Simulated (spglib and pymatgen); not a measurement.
Consider the following.

```
CELL_PARAMETERS angstrom
      4.92529     0.00000     0.00000
     -1.12539     5.06687     0.00000
     -0.89162    -0.40033     5.14694
ATOMIC_POSITIONS crystal
  Rh 0.00000 0.00000 0.00000
  O  0.57560 0.45277 0.44417
  O  0.42440 0.54723 0.55583
  F  0.19363 0.92870 0.31374
  F  0.80637 0.07130 0.68626
  F  0.33295 0.19815 0.92506
  F  0.66705 0.80185 0.07494
  F  0.93866 0.29837 0.16149
  F  0.06134 0.70163 0.83851
```

Question: Find the space group, the conventional cell and the occupied Wyckoff positions.

Answer: Triclinic, point group -1, Pearson symbol aP9; the primitive cell holds 9 atoms. Sites, in one of the equivalent choices of origin:

Space group P-1 (No. 2); a = 4.9253 Å, b = 5.1903 Å, c = 5.2389 Å, α = 92.16°, β = 99.80°, γ = 102.52°

```csv
atom,site,symmetry,x,y,z
Rh,1a,-1,0.0000,0.0000,0.0000
O,2i,1,0.5756,0.4528,0.4442
F,2i,1,0.1936,0.9287,0.3137
F,2i,1,0.3330,0.1982,0.9251
F,2i,1,0.9387,0.2984,0.1615
```

The structure is the DFT-relaxed one (GGA, GGA+U or r2SCAN) of Materials Project entry mp-19790. By spglib and pymatgen, symprec 0.01 Å.
